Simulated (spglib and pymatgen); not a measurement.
YbSiAu: one structure

YbSiAu: orthorhombic, a = 4.4632 Å, b = 7.0212 Å, c = 7.6520 Å, α = 90.00°, β = 90.00°, γ = 90.00°.

### Question
Give the spacings of the planes (1 0 -1) and (100) and the angle between them.

### Answer
d(1 0 -1) = 3.855 Å, d(100) = 4.463 Å, angle between normals 30.3°; both lie in the zone [0 -1 0].

### Question
Give the spacings of the planes (203) and (1 3 -2) and the angle between them.

### Answer
d(203) = 1.680 Å, d(1 3 -2) = 1.822 Å, angle between normals 90.4°; both lie in the zone [-9 7 6].

### Question
Compute d for (0 -1 1) and (-2 3 3) and their interplanar angle.

### Answer
d(0 -1 1) = 5.173 Å, d(-2 3 3) = 1.365 Å, angle between normals 93.9°; both lie in the zone [-3 -1 -1].

Coordinates from mp-10443 of the Materials Project (computed, not measured). By spglib and pymatgen, symprec 0.01 Å.
